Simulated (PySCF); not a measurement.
C2H2, singlet, geometry from GFN2-xTB; BHANDHLYP/STO-3G run with PySCF.

Here is a job for PySCF.
```python
from pyscf import gto, scf, dft

mol = gto.M(
    atom='''
C    -0.423590    0.042112    0.186535
C     0.745887   -0.074154   -0.328464
H    -0.658299    0.735277    0.982251
H    -1.275481   -0.543026   -0.130677
''',
    basis='sto-3g',
    charge=0,
    spin=0,
    verbose=4,
)

mf = dft.RKS(mol)
mf.xc = 'bhandhlyp'
mf.grids.atom_grid = (99, 590)
mf.grids.prune = None
mf.kernel()
```

Write the output that PySCF gives for this input, abridged.


```
PySCF version 2.14.0

[INPUT] verbose = 4
[INPUT] num. atoms = 4
[INPUT] num. electrons = 14
[INPUT] charge = 0
[INPUT] spin (= nelec alpha-beta = 2S) = 0
[INPUT] symmetry False subgroup None
[INPUT] Mole.unit = angstrom
[INPUT] Symbol           X                Y                Z      unit          X                Y                Z       unit  Magmom
[INPUT]  1 C     -0.423590000000   0.042112000000   0.186535000000 AA   -0.800469089105   0.079580146558   0.352500062646 Bohr   0.0
[INPUT]  2 C      0.745887000000  -0.074154000000  -0.328464000000 AA    1.409522149873  -0.140130751041  -0.620707001779 Bohr   0.0
[INPUT]  3 H     -0.658299000000   0.735277000000   0.982251000000 AA   -1.244004818075   1.389472155692   1.856185375580 Bohr   0.0
[INPUT]  4 H     -1.275481000000  -0.543026000000  -0.130677000000 AA   -2.410309767086  -1.026170418518  -0.246943740780 Bohr   0.0

nuclear repulsion = 24.0605245755596
number of shells = 8
number of NR pGTOs = 36
number of NR cGTOs = 12
basis = sto-3g
ecp = {}

******** <class 'pyscf.dft.rks.RKS'> ********
method = RKS
initial guess = minao
damping factor = 0
level_shift factor = 0
DIIS = <class 'pyscf.scf.diis.CDIIS'>
diis_start_cycle = 1
diis_space = 8
diis_damp = 0
SCF conv_tol = 1e-09
SCF conv_tol_grad = None
SCF max_cycles = 50
direct_scf = True
direct_scf_tol = 1e-13
XC library pyscf.dft.libxc version 7.1.2
    S. Lehtola, C. Steigemann, M. J. T. Oliveira, and M. A. L. Marques,  SoftwareX 7, 1–5 (2018)
XC functionals = bhandhlyp
    A. D. Becke,  J. Chem. Phys. 98, 1372 (1993)
    Defined through Gaussian implementation.
radial grids:
    Treutler-Ahlrichs [JCP 102, 346 (1995); DOI:10.1063/1.469408] (M4) radial grids

becke partition: Becke, JCP 88, 2547 (1988); DOI:10.1063/1.454033
pruning grids: None
grids dens level: 3
symmetrized grids: False
atomic radii adjust function: <function treutler_atomic_radii_adjust>
User specified grid scheme (99, 590)
small_rho_cutoff = 0
Set gradient conv threshold to 3.16228e-05
Initial guess from minao.
tot grids = 233640
init E= -76.3443228156483
  HOMO = -0.235747333121318  LUMO = -0.0321216024496858  gap/eV = 5.54094
cycle= 1 E= -76.222106316632  delta_E= 0.122  |g|= 0.117  |ddm|= 2.55
  HOMO = -0.25677686495742  LUMO = 0.079224926369528  gap/eV = 9.14307
cycle= 2 E= -76.2285999054989  delta_E= -0.00649  |g|= 0.0282  |ddm|= 0.249
  HOMO = -0.271884739944907  LUMO = 0.0691460568771137  gap/eV = 9.27992
cycle= 3 E= -76.2288882887617  delta_E= -0.000288  |g|= 0.0111  |ddm|= 0.0476
  HOMO = -0.274046900200364  LUMO = 0.0681321536687098  gap/eV = 9.31117
cycle= 4 E= -76.2289175516374  delta_E= -2.93e-05  |g|= 0.00708  |ddm|= 0.0243
  HOMO = -0.271899394756582  LUMO = 0.0700622864756475  gap/eV = 9.30525
cycle= 5 E= -76.2289342891228  delta_E= -1.67e-05  |g|= 0.000313  |ddm|= 0.00799
  HOMO = -0.271933417123277  LUMO = 0.0700585962297353  gap/eV = 9.30608
cycle= 6 E= -76.2289343719076  delta_E= -8.28e-08  |g|= 6.78e-05  |ddm|= 0.000801
  HOMO = -0.27192324274692  LUMO = 0.070073814084556  gap/eV = 9.30621
cycle= 7 E= -76.2289343739386  delta_E= -2.03e-09  |g|= 1.07e-05  |ddm|= 0.000152
  HOMO = -0.271920623530873  LUMO = 0.0700756104023125  gap/eV = 9.30619
cycle= 8 E= -76.2289343739744  delta_E= -3.58e-11  |g|= 1.3e-07  |ddm|= 2.07e-05
  HOMO = -0.27192061513073  LUMO = 0.0700756434938364  gap/eV = 9.30619
Extra cycle  E= -76.2289343739744  delta_E= -5.68e-14  |g|= 3.14e-08  |ddm|= 3.84e-07
converged SCF energy = -76.2289343739744
```
